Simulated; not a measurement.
Band structure of YCl₃ (P1, 8 atoms in the cell).

```
CELL_PARAMETERS angstrom
      3.45853    -5.98236     0.00000
      3.45853     5.98236     0.00000
     -2.27692     0.00000     6.17628
ATOMIC_POSITIONS crystal
  Y  0.16775 0.83232 0.01550
  Y  0.82822 0.16184 0.00139
  Cl 0.95178 0.58792 0.23513
  Cl 0.06194 0.41646 0.77187
  Cl 0.41558 0.06017 0.76211
  Cl 0.57828 0.94611 0.24775
  Cl 0.79312 0.78219 0.73670
  Cl 0.20332 0.21298 0.22956
```

Level of theory: LDA (PW92), PAW files made with PBE (plane waves).

Settings: kpoints.mp_grid.grid = 3 3 3; hamiltonian.xc = lda; hamiltonian.pseudopotentials = {kind: paw} (the program's default PAW files); scf.occupations.method = fermi_dirac; scf.occupations.width = 0.0015 Ry; kpoints.band_path.npoints = 8.

The starting cell comes from a database of computed structures (which also holds hypothetical and non-ambient phases and stackings), without a prior relaxation at this level. Its atoms were displaced at random from the sites of space group no. 12.

Question: Predict the gap along the standard path and the places of the band edges.

Answer: The gap along the path is 4.54 eV, from Γ to Y; the smallest direct gap on it is 4.65 eV. Another conduction valley lies within 0.1 eV, so the order of the valleys is not sure.

Levels in eV from the top of the valence band on the path, bands 29 to 36:
| point | 29 | 30 | 31 | 32 | 33 | 34 | 35 | 36 |
|---|---|---|---|---|---|---|---|---|
| Γ | -0.31 | -0.11 | -0.04 | 0.00 | 5.09 | 5.11 | 5.16 | 5.20 |
| Y | -0.41 | -0.25 | -0.16 | -0.10 | 4.54 | 4.61 | 4.98 | 5.47 |
| F | -0.42 | -0.27 | -0.24 | -0.09 | 4.61 | 4.64 | 5.03 | 5.39 |
| H | -0.44 | -0.25 | -0.17 | -0.10 | 4.60 | 4.71 | 4.96 | 5.43 |
| Z | -0.34 | -0.29 | -0.18 | -0.06 | 4.94 | 5.09 | 5.18 | 5.19 |
| I | -0.40 | -0.25 | -0.20 | -0.08 | 4.65 | 4.73 | 5.03 | 5.26 |
| F1 | -0.42 | -0.27 | -0.24 | -0.09 | 4.61 | 4.64 | 5.03 | 5.39 |

Keys are those of the program.
